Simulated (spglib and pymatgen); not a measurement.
## Sb$_{2}$Ru: one structure

Space group Pnnm (No. 58); a = 5.9769 Å, b = 6.7176 Å, c = 3.2143 Å, α = β = γ = 90.00°

```tsv
atom	site	symmetry	x	y	z
Sb	4g	..m	0.1825	0.3584	0.0000
Ru	2a	..2/m	0.0000	0.0000	0.0000
```

Question: Which reflections appear in the electron diffraction pattern down [1 -1 0]?

Answer: one of each Friedel pair, out to 0.90 1/Å (kinematic intensities, thin crystal, no double diffraction; above 0.5 % of the strongest):

```tsv
hkl	g (1/Å)	d (Å)	I (%)
110	0.224	4.465	6.5
111	0.383	2.609	58
1 1 -1	0.383	2.609	58
220	0.448	2.233	30
221	0.545	1.834	33
2 2 -1	0.545	1.834	33
002	0.622	1.607	100
112	0.661	1.512	1.6
1 1 -2	0.661	1.512	1.6
330	0.672	1.488	6.3
331	0.740	1.351	0.6
3 3 -1	0.740	1.351	0.6
222	0.767	1.304	10
2 2 -2	0.767	1.304	10
440	0.896	1.116	6.6
```

Structure: Materials Project mp-20928, relaxed with DFT. Worked out with spglib and pymatgen to 0.01 Å.
